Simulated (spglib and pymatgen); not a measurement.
Space group P6₂22 (No. 180); a = b = 5.271 Å, c = 7.931 Å, α = β = 90.00°, γ = 120.00°

```tsv
atom	site	symmetry	x	y	z
Tm	3d	222	0.5000	0.0000	0.5000
B	3c	222	0.5000	0.0000	0.0000
Pt	6j	..2	0.3042	0.1521	0.1667
```

### Question
Generate every atomic position in the conventional cell.

### Answer
12 atoms, in fractional coordinates:

```csv
atom,x,y,z
Tm,0.0000,0.5000,0.1667
Tm,0.5000,0.0000,0.5000
Tm,0.5000,0.5000,0.8333
B,0.0000,0.5000,0.6667
B,0.5000,0.0000,0.0000
B,0.5000,0.5000,0.3333
Pt,0.1521,0.3042,0.5000
Pt,0.1521,0.8479,0.8333
Pt,0.3042,0.1521,0.1667
Pt,0.6958,0.8479,0.1667
Pt,0.8479,0.1521,0.8333
Pt,0.8479,0.6958,0.5000
```

Coordinates from mp-1103146 of the Materials Project (computed, not measured). Analysis: spglib and pymatgen, 0.01 Å.
